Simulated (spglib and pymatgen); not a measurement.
**HgBr2 structure problem**

```
HgBr2
1.0
    7.18384     0.00000     0.00000
   -3.59192     6.22139     0.00000
    0.00000     0.00000     6.82697
Hg Br
3 6
Direct
  0.33333   0.66667   0.50925
  0.00000   0.00000   0.47221
  0.66667   0.33333   0.45139
  0.01150   0.34108   0.24564
  0.65892   0.67043   0.24564
  0.32957   0.98850   0.24564
  0.98949   0.66140   0.70978
  0.33860   0.32810   0.70978
  0.67190   0.01051   0.70978
```

Task: Compute the reciprocal basis b1, b2, b3 (a_i·b_j = 2π δ_ij).

Result: rows in 1/Å:
```
0.8746  0.5050  0.0000
0.0000  1.0099  0.0000
0.0000  0.0000  0.9203
```

Zone volume 0.8130 Å⁻³.

Task: How many irreducible k-points remain of a Γ-centred 12×12×8 mesh, with time reversal?

Result: 202 of 1152.

The structure is the DFT-relaxed one (GGA, GGA+U or r2SCAN) of Materials Project entry mp-571558. Worked out with spglib and pymatgen to 0.01 Å.
